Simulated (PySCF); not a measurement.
Gas-phase reaction: 2 MoO₃ + CH₄ + 3 CO₂ → 2 MoO₂(OH)₂ + 4 CO

Method: PySCF energies plus ideal-gas RRHO corrections (1 bar). † marks an energy on the PBE0/def2-TZVP geometry and frequencies; other levels use their own. CCSD(T) freezes the core. All species are closed-shell singlets. B3LYP is the form with VWN-RPA correlation. Mo: scalar-relativistic def2 core potential, no spin-orbit coupling. CCSD(T) isn't extrapolated to the basis-set limit. Strong static correlation: MoO₃. Warning, large T1 diagnostic: MoO₂(OH)₂, MoO₃ (CCSD(T)/def2-SVP†).

| level | ΔH°(298 K), kJ |
|---|---|
| B3LYP/def2-TZVP† | ? |
| BLYP/def2-TZVP† | -109 |
| CCSD(T)/def2-SVP† | ? |
| HF/def2-TZVP† | -423 |
| PBE0/def2-QZVP† | -137 |
| PBE0/def2-SVP† | ? |
| PBE0/def2-TZVP | ? |
| ωB97X-V/def2-TZVP† | -224 |

### Question
Some entries are withheld; supply them.

### Answer

- B3LYP/def2-TZVP†, ΔH°(298 K), kJ: -161
- CCSD(T)/def2-SVP†, ΔH°(298 K), kJ: -214
- PBE0/def2-SVP†, ΔH°(298 K), kJ: -83
- PBE0/def2-TZVP, ΔH°(298 K), kJ: -115
